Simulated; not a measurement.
# Stack of W2NOS MXene under honeycomb AsN, unshifted in a perpendicular field

Aim: how the stack of W2NOS MXene under honeycomb AsN, unshifted screens a field along its normal, and what the field does to its bands. A positive field points along +c.

Program: an electronic-structure code. Level of theory: plane-wave DFT, PBE-D3(BJ), built-in PAW, in the first sound run; inputs show where later runs differ. Results are calculated unless marked as measured.

**1. Set-up**

The cell holds 7 atoms: 1 S, 2 W, 2 N, 1 O and 1 As. Its edges and angles: a = 3.017 Å, b = 3.017 Å, c = 49.787 Å, α = 90.0°, β = 90.0°, γ = 120.0°. Regions: layer 1: W2NOS MXene, 5 atoms (1 S, 2 W, 1 N and 1 O); layer 2: honeycomb AsN, 2 atoms (1 N and 1 As). Vacuum lies along c.

**2. Relaxation**

The starting cell is a guess, so the in-plane lattice and the atoms are relaxed first, with the slab cut off from its images along the normal.

Contents of input.yaml:

```yaml
crystal:
  lattice:
    - [3.016954, 0.0, 0.0]
    - [-1.508477, 2.612758806, 0.0]
    - [0.0, 0.0, 49.7871113703]
  atoms:
    - { symbol: S, position: [0.3333333333, 0.6666666667, 0.4057274954] }
    - { symbol: W, position: [0.6666666667, 0.3333333333, 0.4415523116], spin: 1.0 }
    - { symbol: "N", position: [0.0, 0.0, 0.4657551766] }
    - { symbol: W, position: [0.3333333333, 0.6666666667, 0.4899580415], spin: 1.0 }
    - { symbol: O, position: [0.6666666667, 0.3333333333, 0.5135287159] }
    - { symbol: "N", position: [0.6666666667, 0.3333333333, 0.5747895506] }
    - { symbol: As, position: [0.3333333333, 0.6666666667, 0.5942725046] }
  periodic: [true, true, false]
magnetization:
  spin_polarized: true
kpoints:
  mp_grid: { grid: [12, 12, 1] }
hamiltonian:
  xc: pbe
  dispersion: d3bj
scf:
  occupations: { method: fermi_dirac, width: 0.05 }
  convergence: { dr2_threshold: 1.0e-09 }
relax:
  f_tol: 0.004
  max_steps: 90
  cell: {}
output:
  write_potential: true
  write_density: true
  volumetric_format: npy
```

Launch:

```
$ dft run input.yaml --threads 4 --pin off --max-ram 6144MiB --backend cpu --events-out ev --progress --plain --runs-dir out
```

Numbers of over 12 decimals in the logs are rounded to 6 here.

Output:

```text
Warning: relax.cell: scf.convergence.dr2_threshold = 1e-9 eV is looser than the 1.86239514011e-10 eV advised for a relaxation that steers and ends on the stress (1e-10 eV for each atom of the cell: 7, times the square of relax.cell.stress_2d_tol = 0.05 N/m over 19.4 Å (the atoms' height at the walk's start and 5 Å past either face), 2.579e-2 GPa, over a crystal's default 0.05). What an SCF threshold leaves in a stress goes as its square root, and in the free energy as the threshold itself, and one threshold admits the most on a small cell: [figures from the program's tests cut] Set scf.convergence.dr2_threshold to 1.86239514011e-10 eV or tighter. [rest of the remark cut]
Engine: dft, aarch64-unknown-linux-gnu
Pseudopotentials: kind: paw
Pseudopotential: S, paw, valence charge 6, recommended cutoff 420 eV (normal), S.paw
Pseudopotential: W, paw, valence charge 14, recommended cutoff 420 eV (normal), W.paw
Pseudopotential: N, paw, valence charge 5, recommended cutoff 420 eV (normal), N.paw
Pseudopotential: O, paw, valence charge 6, recommended cutoff 420 eV (normal), O.paw
Pseudopotential: As, paw, valence charge 15, recommended cutoff 420 eV (normal), As.paw
Functional definition: PBE
  parameter kappa = 0.804
  parameter beta = 0.066725
  exchange = pbe_x(kappa = kappa, mu = beta*pi^2/3)
  correlation = pbe_c(beta = beta)
Crystal: 7 atoms, lattice volume = 392.451 Å³
Basis set: ecut = 420 eV, 7487 PW (Γ), exchange–correlation on 48×48×720 points (8 copies of the dense FFT grid, shifted against one another)
Bands: 41, of which v1, the nominal top of the filled ones, is band 33 counted from 1 (32 counted from 0)
Symmetry: 6 space group operations
Space group: P3m1 (ITA 156), of the structure as read, at distance tolerance 7.3e-5 Å
Magnetic group: BNS 156.49 (UNI 1279), of the structure as read, at distance tolerance 7.3e-5 Å
k-points: 19 of 144 (time reversal used)
Non-local potential: S, projectors of the file, l = 0: 2, l = 1: 2, l = 2: 2
Non-local potential: W, projectors of the file, l = 0: 3, l = 1: 2, l = 2: 2, l = 3: 1
Non-local potential: N, projectors of the file, l = 0: 2, l = 1: 2, l = 2: 1
Non-local potential: O, projectors of the file, l = 0: 2, l = 1: 2, l = 2: 1
Non-local potential: As, projectors of the file, l = 0: 2, l = 1: 2, l = 2: 3, l = 3: 1
PAW form: soft (Blöchl's): semilocal exchange-correlation on the pseudo side does not see the compensation charge
PAW one-centre angular grid: S, 110 points (default); XC on 64 Gauss nodes
PAW one-centre angular grid: W, 590 points (default); XC on 64 Gauss nodes
PAW one-centre angular grid: N, 110 points (default); XC on 64 Gauss nodes
PAW one-centre angular grid: O, 110 points (default); XC on 64 Gauss nodes
PAW one-centre angular grid: As, 590 points (default); XC on 64 Gauss nodes
Starting moments: Σ|m| = 2 μB on 2 of 7 sites
Initial wavefunctions: pseudopotential atomic-orbital guess
Functional: x = pbe(κ = 0.804, μ = 0.219515), c = pbe(β = 0.066725)
SCF iter   1: F=—  HF=-27867.928092 eV  |F-HF|=—  |Δ(HF+E_count)|=         —  Δρ=3.34e-2 (↑3.34e-2 ↓3.06e-2)  dr2=2.20e1  dr2_m=1.04e-1  M=0.937 μB ∫|m|=1.087 μB  β_m=0.30  ethr=3.10e-3  ⟨swp⟩=15.8  Hψ=10988  notcnv=0
Mixer restart at iter 1: flushing history
preconditioner: auto → LDOS  [metal: Δε(μ)=0.016 eV  Ē_g=10.785 eV  σ=0.050 eV  W_gap=0.08  n_scr=32 (ndim 8)  ℏωp=11.7 eV  f_vac=0.731  D(μ)=2.49/eV (n_scr^D=16)]
spin=Collinear: LDOS preconditioning applied to the charge; magnetization (m = ρ↑ − ρ↓) channel mixes plain (no charge-response kernel on spin).
SCF iter   2: F=—  HF=-27866.088642 eV  |F-HF|=—  |Δ(HF+E_count)|=    1.84e0  Δρ=2.19e-2 (↑2.19e-2 ↓1.75e-2)  dr2=1.13e2  dr2_m=7.16e-2  M=0.803 μB ∫|m|=0.933 μB  β_m=0.24  ethr=3.10e-3  ⟨swp⟩=6.9  Hψ=4385  notcnv=0  defer=81  recentre
SCF iter   3: F=—  HF=-27864.822111 eV  |F-HF|=—  |Δ(HF+E_count)|=    1.27e0  Δρ=1.99e-2 (↑1.99e-2 ↓1.75e-2)  dr2=7.19e0  dr2_m=5.94e-2  M=0.847 μB ∫|m|=0.982 μB  β_m=0.26  ethr=3.10e-3  ⟨swp⟩=5.6  Hψ=3992  notcnv=0  defer=51
SCF iter   4: F=—  HF=-27864.195028 eV  |F-HF|=—  |Δ(HF+E_count)|=   6.27e-1  Δρ=1.49e-2 (↑1.49e-2 ↓1.26e-2)  dr2=2.80e1  dr2_m=3.19e-2  M=0.708 μB ∫|m|=0.838 μB  β_m=0.19  ethr=3.10e-3  ⟨swp⟩=4.4  Hψ=3161  notcnv=0  defer=47  recentre
SCF iter   5: F=—  HF=-27863.617794 eV  |F-HF|=—  |Δ(HF+E_count)|=   5.77e-1  Δρ=9.03e-3 (↑9.03e-3 ↓6.88e-3)  dr2=4.14e0  dr2_m=2.71e-2  M=0.658 μB ∫|m|=0.784 μB  β_m=0.40  ethr=3.10e-3  ⟨swp⟩=3.1  Hψ=2814  notcnv=0  defer=50
SCF iter   6: F=—  HF=-27863.476604 eV  |F-HF|=—  |Δ(HF+E_count)|=   1.41e-1  Δρ=1.84e-3 (↑1.84e-3 ↓1.69e-3)  dr2=3.22e-2  dr2_m=3.86e-3  M=0.468 μB ∫|m|=0.539 μB  β_m=0.43  ethr=3.10e-3  ⟨swp⟩=3.7  Hψ=2983  notcnv=0  defer=53
SCF iter   7: F=—  HF=-27863.511534 eV  |F-HF|=—  |Δ(HF+E_count)|=         —  Δρ=2.05e-3 (↑1.87e-3 ↓2.05e-3)  dr2=1.96e-2  dr2_m=1.24e-2  M=0.196 μB ∫|m|=0.239 μB  β_m=0.43  ethr=4.96e-5  ⟨swp⟩=4.7  Hψ=4475  notcnv=0  defer=59
SCF iter   8: F=—  HF=-27863.513726 eV  |F-HF|=—  |Δ(HF+E_count)|=   2.19e-3  Δρ=1.39e-3 (↑1.15e-3 ↓1.39e-3)  dr2=1.84e-2  dr2_m=5.25e-3  M=0.144 μB ∫|m|=0.177 μB  β_m=0.72  ethr=3.01e-5  ⟨swp⟩=2.2  Hψ=2039  notcnv=0  defer=62
SCF iter   9: F=—  HF=-27863.513978 eV  |F-HF|=—  |Δ(HF+E_count)|=   2.52e-4  Δρ=4.59e-4 (↑3.13e-4 ↓4.59e-4)  dr2=1.19e-2  dr2_m=3.99e-4  M=0.049 μB ∫|m|=0.059 μB  β_m=0.77  ethr=2.83e-5  ⟨swp⟩=3.3  Hψ=3064  notcnv=0  defer=61
SCF iter  10: F=—  HF=-27863.513245 eV  |F-HF|=—  |Δ(HF+E_count)|=   7.33e-4  Δρ=1.65e-4 (↑1.23e-4 ↓1.65e-4)  dr2=9.23e-3  dr2_m=2.86e-5  M=0.017 μB ∫|m|=0.021 μB  β_m=0.79  ethr=1.84e-5  ⟨swp⟩=2.1  Hψ=2233  notcnv=0  defer=61
SCF iter  11: F=—  HF=-27863.512878 eV  |F-HF|=—  |Δ(HF+E_count)|=   3.67e-4  Δρ=1.40e-4 (↑1.16e-4 ↓1.40e-4)  dr2=7.57e-3  dr2_m=3.49e-6  M=0.008 μB ∫|m|=0.011 μB  β_m=0.70  ethr=1.42e-5  ⟨swp⟩=2.4  Hψ=2257  notcnv=0  defer=49
SCF iter  12: F=—  HF=-27863.512421 eV  |F-HF|=—  |Δ(HF+E_count)|=   4.57e-4  Δρ=1.05e-4 (↑9.82e-5 ↓1.05e-4)  dr2=6.37e-3  dr2_m=1.33e-7  M=0.004 μB ∫|m|=0.006 μB  β_m=0.46  ethr=1.16e-5  ⟨swp⟩=1.6  Hψ=1776  notcnv=0  defer=47
SCF iter  13: F=—  HF=-27863.511755 eV  |F-HF|=—  |Δ(HF+E_count)|=   6.65e-4  Δρ=8.84e-5 (↑7.76e-5 ↓8.84e-5)  dr2=4.49e-3  dr2_m=1.47e-6  M=0.003 μB ∫|m|=0.006 μB  β_m=0.18  ethr=9.80e-6  ⟨swp⟩=1.9  Hψ=1714  notcnv=0  defer=46
SCF iter  14: F=—  HF=-27863.511073 eV  |F-HF|=—  |Δ(HF+E_count)|=   6.82e-4  Δρ=1.23e-4 (↑1.23e-4 ↓1.00e-4)  dr2=1.52e-3  dr2_m=5.95e-6  M=0.003 μB ∫|m|=0.005 μB  β_m=0.71  ethr=6.91e-6  ⟨swp⟩=2.8  Hψ=2139  notcnv=0  defer=46
[...]
relax step  10: F+E_penalty+E_count = -27864.10826157 eV  Δ(F+E_penalty+E_count) = -3.844e-6 eV  max|allowed force component| = 1.345e-3 eV/Å  Δτ_max = 0.0003 Å  P = +0.000 N/m  Ω = 370.288 Å³  energy of the carried Pulay correction = +1.980e-4 eV  fix = [c, alpha, beta]  reactions: c +0.000 N/m  (6 SCF iters, accepted)
iter 1 solved again at ethr=2.40e-7 eV; its pass at ethr=3.10e-3 eV (dr2=1.56e-4 eV) is discarded
SCF iter   1: F=—  HF=-27864.108036 eV  |F-HF|=—  |Δ(HF+E_count)|=         —  Δρ=1.23e-6 (↑1.22e-6 ↓1.23e-6)  dr2=1.03e-8  dr2_m=7.64e-12  M=0.000 μB ∫|m|=0.000 μB  β_m=0.65  ethr=2.40e-7  ⟨swp⟩=7.7  Hψ=20256  notcnv=0
eigensolver tolerance schedule: the retry pair's looser diagonalisation over-reported the residual by 15175.44 of it (diagonalisation noise at an unbounded share of the residual, at the tolerance the schedule requests for it); recorded, not acted on — ethr = c·dr2/N_el stays at c = 1.0e-1
preconditioner: auto → LDOS  [metal: Δε(μ)=0.121 eV  Ē_g=9.997 eV  σ=0.050 eV  W_gap=0.46  n_scr=28 (ndim 8)  ℏωp=12.1 eV  f_vac=0.729  D(μ)=1.74/eV (n_scr^D=14)]
spin=Collinear: LDOS preconditioning applied to the charge; magnetization (m = ρ↑ − ρ↓) channel mixes plain (no charge-response kernel on spin).
SCF iter   2: F=—  HF=-27864.108094 eV  |F-HF|=—  |Δ(HF+E_count)|=   5.77e-5  Δρ=7.10e-7 (↑7.10e-7 ↓7.00e-7)  dr2=1.68e-8  dr2_m=1.57e-12  M=0.000 μB ∫|m|=0.000 μB  β_m=0.30  ethr=1.58e-11  ⟨swp⟩=7.9  Hψ=7844  notcnv=0
SCF iter   3: F=—  HF=-27864.108094 eV  |F-HF|=—  |Δ(HF+E_count)|=   1.85e-9  Δρ=5.87e-7 (↑5.87e-7 ↓5.84e-7)  dr2=3.46e-9  dr2_m=2.13e-12  M=0.000 μB ∫|m|=0.000 μB  β_m=0.65  ethr=1.58e-11  ⟨swp⟩=2.6  Hψ=2307  notcnv=0
SCF iter   4: F=—  HF=-27864.108094 eV  |F-HF|=—  |Δ(HF+E_count)|=  7.79e-10  Δρ=2.49e-7 (↑2.48e-7 ↓2.49e-7)  dr2=1.80e-9  dr2_m=3.07e-13  M=0.000 μB ∫|m|=0.000 μB  β_m=0.58  ethr=5.32e-12  ⟨swp⟩=3.3  Hψ=3712  notcnv=0
SCF iter   5: F=—  HF=-27864.108094 eV  |F-HF|=—  |Δ(HF+E_count)|=   1.41e-9  Δρ=2.21e-7 (↑2.20e-7 ↓2.21e-7)  dr2=2.29e-9  dr2_m=3.68e-14  M=0.000 μB ∫|m|=0.000 μB  β_m=0.42  ethr=2.76e-12  ⟨swp⟩=3.1  Hψ=2277  notcnv=0
SCF iter   6: F=-27864.108094 eV  HF=-27864.108094 eV  |F-HF|=7.39e-10  |Δ(HF+E_count)|=  3.64e-11  Δρ=1.24e-7 (↑1.23e-7 ↓1.24e-7)  dr2=5.74e-10  dr2_m=5.14e-14  M=0.000 μB ∫|m|=0.000 μB  ethr=1.54e-12  ⟨swp⟩=16.5  Hψ=13348  notcnv=0
the starting moments were not kept: the SCF closed with an absolute magnetisation of 2.6e-7 μB, where they sum to 2 μB in size (2 sites). That is at most 0.1 of that sum. Measured as dr2_m measures the in/out step, that magnetisation stands 1.2e-14 eV from none, at or under the dr2_threshold of 1.0e-9 eV: it is no larger than a step whose dr2_m would equal this threshold.
SCF 11 converged in 6 iterations: F = -27864.108094 eV  dr2 = 5.74e-10
relax step  11: F+E_penalty+E_count = -27864.10809355 eV  Δ(F+E_penalty+E_count) = +1.680e-4 eV  max|allowed force component| = 1.339e-3 eV/Å  Δτ_max = 0.0000 Å  P = -0.002 N/m  Ω = 370.288 Å³  fix = [c, alpha, beta]  reactions: c -0.000 N/m  stress off target by 2.37e-3 N/m on what of the cell is left free  SCF on the basis re-selected at this cell (its energy is not comparable with the rows above)  (6 SCF iters)
basis re-selected at this cell: Δ(F+E_penalty+E_count) = +1.680e-4 eV, ΔP = -0.003 N/m vs the last step (what re-selecting the basis moved, of the pressure what is left beyond the Pulay correction that the steps carried, after the strain that the cell walked since its last selection, with what the two solves' SCF thresholds leave and, on support functions, any second-order correction that the steps lacked; it is no m [...]
WARN: The output density's exchange-correlation potential varies sharply where the density is thin. Do not read a vacuum level from v_tot or v_xc, or from such a field of the output density. On a cell that repeats whose density bears no net charge and no dipole along the vacuum's axis use v_es (v_loc + v_h of the components); under efield.dipole_correction with no amplitude use v_es + v_field, which holds any externa [...]
SCF converged after 6 iterations
Magnetization: 0.0000 μB (32.5000 up, 32.5000 down)
Absolute magnetization: 0.0000 μB (∫|ρ↑−ρ↓|, with the PAW one-centre terms)
Spin contamination: 0.0000 ħ² per cell (⟨S²⟩ above its minimum at these occupations)
Per-site moments (μB) at R_I (Å): [(-1.6366411999682489e-9, 0.980602), (4.5985697899382976e-8, 0.944618), (1.5861568759046392e-8, 0.888625), (1.5102381734389947e-8, 0.853119), (-5.987971294632975e-8, 0.853119), (-2.2779041331769293e-10, 0.801880), (-4.0367280078993296e-10, 0.801880)]
Free energy (F): -27864.108094 eV
Harris-Foulkes:  -27864.108094 eV  (|F-HF|=7.39e-10)
Internal energy: -27864.092033 eV  (E = F + TS)
E sigma→0 (E₀):  -27864.100063 eV
Entropy (-TS):   -0.016060 eV (-2.294 meV/atom)
Fermi energy:    -4.534997 eV
--- Per-component energies (eV) ---
  E_band       = -1728.343799
  E_kinetic    = 1549.301391
  E_local      = -445300.076103  (includes V_loc(G=0)·N_el)
  E_nonlocal   = -499.665900
  E_hartree    = 221755.546206
  E_xc         = -904.417658
  E_vxc        = -891.623250  (∫ρ·V_xc dr)
  E_paw        = -19973.061847  (= ΣΔE_a)
  E_vpaw       = -97.381997  (= ΣTr[D̂ρ^β])
  E_aug_tail   = 0.002540  (compensation charges beyond the density's cutoff)
  E_ewald      = 215510.314632
  E_disp       = -2.035295  (pairwise vdW)
  E_smearing   = -0.016060  (= −TS)
  E_closure    = 0.000000  (closes the sum)
  Σ components = -27864.108094   (vs F -27864.108094, Δ=0.00e0)
--- Forces (eV/Å), atoms counted from 1 ---
  atom   1  S      0.00000000     0.00000000    -0.00011534
  atom   2  W      0.00000000     0.00000000     0.00056128
  atom   3  N     -0.00000000     0.00000000    -0.00133838
  atom   4  W     -0.00000000     0.00000000     0.00070447
  atom   5  O      0.00000000     0.00000000     0.00021368
  atom   6  N     -0.00000000    -0.00000000    -0.00003917
  atom   7  As    -0.00000000    -0.00000000     0.00001762
  max |Σ_I F_I| component: 4.16e-6 eV/Å
--- 2D stress c σ (N/m, compression-positive) ---
       -0.002370       0.000000      -0.000000
        0.000000      -0.002370      -0.000000
       -0.000000      -0.000000      -0.000000
  P = ½ c Tr σ = -0.0024 N/m
--- Band table (eV; the first three rows and the last of 38) ---
  k-point 0 ↑: bands = [... 29 lower, -6.2532, -6.2532, -5.1279, -5.1279, -4.3738, -4.3738, -4.2139, -3.2541, ... 4 higher]
  k-point 1 ↑: bands = [... 29 lower, -6.4535, -6.2810, -5.1174, -4.8494, -4.5236, -4.3053, -4.0942, -2.7448, ... 4 higher]
  k-point 2 ↑: bands = [... 29 lower, -6.5184, -6.2704, -5.3096, -4.7723, -4.6562, -3.7586, -3.7245, -2.1889, ... 4 higher]
  k-point 18 ↓: bands = [... 29 lower, -7.4307, -4.9278, -4.5082, -3.6493, -3.6440, -3.5514, -3.4431, -2.5583, ... 4 higher]
  the weakly bound empty levels are not read free of the cell's end (no_gap_told)
--- Relaxed structure (9 steps of the walk, 9 accepted, 2 SCFs on fresh bases) ---
  F+E_penalty+E_count = -27864.10809355 eV   max|allowed force component| = 1.339e-3 eV/Å   (the final SCF, on the basis selected at the relaxed cell)
  cell:  # Å, volume = 370.2881 Å³
    - [2.930530, -6.39668696638757e-18, 0]
    - [-1.465265, 2.537913, 0]
    - [0, 0, 49.7871113703]
  atoms:
    - { symbol: S, position: [0.333333, 0.666667, 0.401589] }
    - { symbol: W, position: [0.666667, 0.333333, 0.435129] }
    - { symbol: N, position: [0, 0, 0.466124] }
    - { symbol: W, position: [0.333333, 0.666667, 0.492907] }
    - { symbol: O, position: [0.666667, 0.333333, 0.516797] }
    - { symbol: N, position: [0.666667, 0.333333, 0.576906] }
    - { symbol: As, position: [0.333333, 0.666667, 0.596132] }
```

It took 3.9 min on 4 threads of Arm Neoverse V2, shared host; peak memory 1.1 GiB; 15 min of CPU time.

Relaxation path:

| step | energy less that of the first step (eV) | largest force component (eV/Å) | volume (Å³) |
| --- | --- | --- | --- |
| 1 | 0.0000 | 3.4845 | 392.45 |
| 2 | -0.3490 | 1.0072 | 391.43 |
| 3 | -0.5594 | 0.6050 | 378.28 |
| 4 | -0.5749 | 0.3559 | 363.42 |
| 5 | -0.6031 | 0.2006 | 372.11 |
| 6 | -0.6055 | 0.1001 | 370.62 |
| 7 | -0.6059 | 0.0024 | 370.65 |
| 8* | -0.5973 | 0.0021 | 370.65 |
| 9 | -0.5975 | 0.0055 | 370.29 |
| 10 | -0.5975 | 0.0013 | 370.29 |
| 11* | -0.5974 | 0.0013 | 370.29 |

Relaxation steps marked * repeat the geometry before them on a plane-wave basis chosen anew for their cell, so energy and pressure can jump there.

Forces are held to the 6 operations that the run works with; a distortion that breaks them can't arise in this run.

```csv
cell as run,before,after,change
a (Å),3.017,2.931,-2.9 %
b (Å),3.017,2.931,-2.9 %
```

The atoms that moved most (Å, along periodic axes as changes of fractional coordinates times the final cell, across vacuum about the mean position):

```
atom     dx     dy      dz  length
  W2  0.000  0.000  -0.320   0.320
  S1  0.000  0.000  -0.206   0.206
  O5  0.000  0.000   0.163   0.163
  W4  0.000  0.000   0.147   0.147
  N6  0.000  0.000   0.105   0.105
 As7  0.000  0.000   0.093   0.093
  N3  0.000  0.000   0.018   0.018
```

This step gave:

```
energy at zero smearing : -27864.1001 eV
```

The lattice constant a goes from 3.017 to 2.931 Å.

[end of part 1 of 3]

[Logs are printed without paths, hosts, clocks, repeated set-up lines and the standing remarks that a program may print on its own settings, such as how far it seeks lower states.]

[Hosts, paths, dates, database ids (printed as entryN), source tags and the programs' standing remarks are cut or masked in the printed files.]

[Maps of the electrostatic potential energy from the program leave out the sawtooth potential of an applied field or a dipole correction, so their vacuum need not be flat; planar profiles and work functions include it.]
